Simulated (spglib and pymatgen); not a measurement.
Ce$_{2}$Te$_{3}$ structure problem

An unreduced description of a crystal follows.

```cif
data_Ce8Te12
_chemical_formula_sum 'Ce8 Te12'
_space_group_name_H-M_alt 'P 1'
_space_group_IT_number 1
_cell_length_a 17.91944
_cell_length_b 12.15455
_cell_length_c 12.38078
_cell_angle_alpha 90.000
_cell_angle_beta 46.298
_cell_angle_gamma 47.290
loop_
_space_group_symop_operation_xyz
  'x, y, z'
loop_
_atom_site_label
_atom_site_type_symbol
_atom_site_fract_x
_atom_site_fract_y
_atom_site_fract_z
_atom_site_occupancy
Ce1 Ce 0.25563 0.04157 0.88748 1
Ce2 Ce 0.25563 0.35709 0.06956 1
Ce3 Ce 0.75563 0.04157 0.27466 1
Ce4 Ce 0.75563 0.35709 0.09258 1
Ce5 Ce 0.25563 0.23123 0.56956 1
Ce6 Ce 0.75563 0.54675 0.77466 1
Ce7 Ce 0.25563 0.54675 0.38748 1
Ce8 Ce 0.75563 0.23123 0.59258 1
Te1 Te 0.25563 0.91881 0.12632 1
Te2 Te 0.25563 0.66951 0.62632 1
Te3 Te 0.25563 0.60014 0.96008 1
Te4 Te 0.25563 0.34428 0.80839 1
Te5 Te 0.75563 0.60014 0.20206 1
Te6 Te 0.25563 0.98818 0.46008 1
Te7 Te 0.75563 0.66951 0.53582 1
Te8 Te 0.75563 0.24404 0.85375 1
Te9 Te 0.75563 0.91881 0.03582 1
Te10 Te 0.25563 0.24404 0.30839 1
Te11 Te 0.75563 0.98818 0.70206 1
Te12 Te 0.75563 0.34428 0.35375 1
```

**Question.** Reduce this cell to its standard setting and name the space group.

**Answer.** Orthorhombic, point group mmm, Pearson symbol oP20; the primitive cell holds 20 atoms. Sites, in one of the equivalent choices of origin:

Space group Pnma (No. 62); a = 12.3808 Å, b = 4.4821 Å, c = 12.1545 Å, α = β = γ = 90.00°

| atom | site | symmetry | x | y | z |
|---|---|---|---|---|---|
| Ce | 4c | .m. | 0.4885 | 0.2500 | 0.1871 |
| Ce | 4c | .m. | 0.1936 | 0.7500 | 0.0026 |
| Te | 4c | .m. | 0.0453 | 0.2500 | 0.8747 |
| Te | 4c | .m. | 0.1210 | 0.7500 | 0.4440 |
| Te | 4c | .m. | 0.2273 | 0.2500 | 0.1999 |

Structure: Materials Project mp-1188216, relaxed with DFT. Worked out with spglib and pymatgen to 0.01 Å.
